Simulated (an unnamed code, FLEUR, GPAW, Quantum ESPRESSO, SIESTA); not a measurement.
# One structure in several programs: Al2O3 (R3m, 5 atoms in the cell)

Self-consistent single point.

```yaml
crystal:
  lattice:
    - [1.52411, 0.87994, 5.85610]
    - [-1.52411, 0.87994, 5.85610]
    - [0.00000, -1.75989, 5.85610]
  atoms:
    - { symbol: Al, position: [0.80706, 0.80706, 0.80706] }
    - { symbol: Al, position: [0.30673, 0.30673, 0.30673] }
    - { symbol: O, position: [0.97182, 0.97182, 0.97182] }
    - { symbol: O, position: [0.41788, 0.41788, 0.41788] }
    - { symbol: O, position: [0.19349, 0.19349, 0.19349] }
```

All programs got the same cell, k-point mesh and kind of occupations (some realise fixed ones as a very narrow smearing) (in the unnamed code's words: kpoints.mp_grid.grid = 7 7 7; scf.occupations.method = fixed); potentials, basis and cutoffs are each program's usual ones.

```tsv
code	model	pressure (GPa)	largest force (eV/Å)	gap on the mesh (eV)	k-points	cutoff
Quantum ESPRESSO	PBEsol, SSSP 1.1.2 efficiency (PBE) pseudopotentials	-6.61	0.047	3.777	44	55 Ry
SIESTA	GGA PBEsol, numerical atomic orbitals TZP, PseudoDojo PBEsol standard norm-conserving potentials (rewritten from UPF to PSML)	-5.98	0.029	3.875	172	grid 300 Ry
unnamed code	PBEsol, PAW files made with PBE	-7.85	0.056	3.781	44	default
GPAW	PBEsol, GPAW PAW datasets PBEsol (made by gpaw-setup)	–	0.042	3.788	44	900 eV
FLEUR	PBEsol, all-electron FLAPW (FLEUR), scalar-relativistic valence	–	–	3.843	44	Kmax 4.2 1/bohr
```

Size of the force on each atom (eV/Å):

| code | Al1 | Al2 | O3 | O4 | O5 |
|---|---|---|---|---|---|
| Quantum ESPRESSO | 0.010 | 0.017 | 0.007 | 0.047 | 0.047 |
| SIESTA | 0.014 | 0.003 | 0.029 | 0.028 | 0.011 |
| unnamed code | 0.007 | 0.018 | 0.003 | 0.048 | 0.056 |
| GPAW | 0.015 | 0.018 | 0.011 | 0.042 | 0.034 |

A dash marks a value that a program does not give, or that is left out as unsure.

Gaps are read on the mesh.

The spread over the programs that give each value: pressure within 1.87 GPa; largest force within 0.027 eV/Å; gap on the mesh within 0.098 eV.

The starting cell comes from a database of computed structures (which also holds hypothetical and non-ambient phases and stackings), without a prior relaxation at this level. Its lattice was rescaled by a random factor within 2.5 % of one. On the unnamed code's run: In the base run, with a pressure of about -7 GPa the cell is away from its equilibrium volume at this level.

**Question.** Why do the programs differ, and what cannot be compared?

**Answer.** Differences of this kind can come from the potentials, where these differ, and from what each basis and cutoff leave unconverged. The zero of total energies and Fermi levels follows the potentials and each program's conventions, so they are not compared here. SIESTA uses small atom-centred bases, whose incompleteness enters pressures, forces and empty levels differently from a plane-wave cutoff. FLEUR treats all electrons, but the usual bases taken here (sphere radii, linearisation, local orbitals, empty states) were not tested for convergence, so the values are no reference for the others. The unnamed code's pressure is given at a fixed set of plane waves, as the other plane-wave codes print theirs; with its correction for the finite basis it is -7.35 GPa (the shift of 0.50 GPa shows how far the cutoff is from converged). The pressure of GPAW is left out: its cutoff lies under the one at which its stress was checked. The programs reduce the same mesh by symmetry to different extents, which changes the work and not the result.

Left out of this page: ABINIT (failed or unconverged); CP2K (unsound by tests on forces, stress, charge or solver warnings).

The unnamed code is a program for electronic structure.

Keys are those of the unnamed code.
